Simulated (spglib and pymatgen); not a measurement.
Simulated powder pattern, Co Kα, λ = 1.79026 Å (kinematic, ideal powder, no thermal factors, no anomalous dispersion; the 14 strongest lines at most, above 1 %, up to 2θ = 90°):

```csv
2θ (°),I/Imax (%)
12.48,62
25.10,66
29.22,53
30.80,81
31.72,93
32.42,100
32.46,46
34.71,33
34.92,34
35.85,63
35.92,43
39.71,29
39.75,29
39.87,40
```

Task: Which structure gives this pattern?
A. KScBP2HO9, P-1 (No. 2), a = 5.3397 Å, b = 8.3990 Å, c = 8.4731 Å, α = 88.22°, β = 79.94°, γ = 86.66°
B. RbInBP2HO9, P-1 (No. 2), a = 5.3431 Å, b = 8.4188 Å, c = 8.4230 Å, α = 87.89°, β = 80.03°, γ = 86.98°
C. RbScBP2HO9, P-1 (No. 2), a = 5.3380 Å, b = 8.3667 Å, c = 8.4413 Å, α = 87.81°, β = 86.74°, γ = 80.05°

Result: C, RbScBP2HO9, P-1 (No. 2), a = 5.3380 Å, b = 8.3667 Å, c = 8.4413 Å, α = 87.81°, β = 86.74°, γ = 80.05°

Other candidates: RbInBP2HO9, DFT-relaxed, Materials Project mp-766175; KScBP2HO9, DFT-relaxed, Materials Project mp-23808.

Structure: Materials Project mp-23809, relaxed with DFT. By spglib and pymatgen, symprec 0.01 Å.
